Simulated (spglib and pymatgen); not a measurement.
**ErB2Ir3: one structure**

A powder of ErB2Ir3 is hexagonal.

Simulated powder pattern, Mo Kα, λ = 0.71073 Å (kinematic, ideal powder, no thermal factors, no anomalous dispersion; the 18 strongest lines at most, above 1 %, up to 2θ = 45°):

```tsv
2θ (°)	I/Imax (%)
12.97	19
15.63	60
17.43	100
19.94	36
21.79	35
26.11	12
26.60	29
29.41	12
30.43	22
31.57	38
33.20	9.6
34.39	13
35.28	13
37.74	7.1
40.52	18
40.86	7.6
42.83	7.2
44.42	13
```

**Question.** Assign Miller indices and find the cell.

**Answer.** Centring P, a = b = 5.416 Å, c = 3.146 Å, α = β = 90.00°, γ = 120.00°. Lines: 12.97° (0001), 15.63° (1 0 -1 1), 17.43° (2 0 -2 0), 19.94° (1 1 -2 1), 21.79° (2 0 -2 1), 26.11° (0002), 26.60° (2 1 -3 1), 29.41° (3 0 -3 1), 30.43° (2 2 -4 0), 31.57° (2 0 -2 2), 33.20° (2 2 -4 1), 34.39° (3 1 -4 1), 35.28° (4 0 -4 0), 37.74° (4 0 -4 1), 40.52° (2 2 -4 2), 40.86° (3 2 -5 1), 42.83° (4 1 -5 1), 44.42° (4 0 -4 2). The structure behind the pattern has space group P6/mmm (No. 191); the lines alone need not fix it.

The structure is the DFT-relaxed one (GGA, GGA+U or r2SCAN) of Materials Project entry mp-5197. By spglib and pymatgen, symprec 0.01 Å.
